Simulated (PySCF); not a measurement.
Gas-phase reaction: 2 SiH₄ + C₃H₄ (cyclic) + 6 SiHCl₂ ⇌ 4 H₃SiSiCl₃ + C₃H₆ (propylene)

Computed with PySCF and rigid-rotor harmonic-oscillator thermochemistry at 1 bar. † marks an energy on the PBE0/def2-TZVP geometry and frequencies; other levels use their own. 6-31G* has spherical d functions here. Open shells (unrestricted): SiHCl₂ (multiplicity 2); the rest are closed-shell singlets. B3LYP is the form with VWN-RPA correlation. SiHCl₂, H₃SiSiCl₃: computed as isolated molecules; such fragments, hydroxides, amides, oligomers or adducts are transient or little studied in the gas.

B3LYP/6-31G* gives ΔH°(298 K) = -1120 kJ.

What do ωB97X-V/def2-TZVP†, PBE0/def2-SVP†, B3LYP/def2-TZVP† give?

ωB97X-V/def2-TZVP†: -1250 kJ; PBE0/def2-SVP†: -1188 kJ; B3LYP/def2-TZVP†: -1097 kJ. For scale, ΔH°(298 K) is -1120 kJ at this level, -1241 kJ at ωB97M-V/def2-TZVP†, and runs from -1305 to -926 kJ over the 19 levels computed († marks an energy on the PBE0/def2-TZVP geometry).
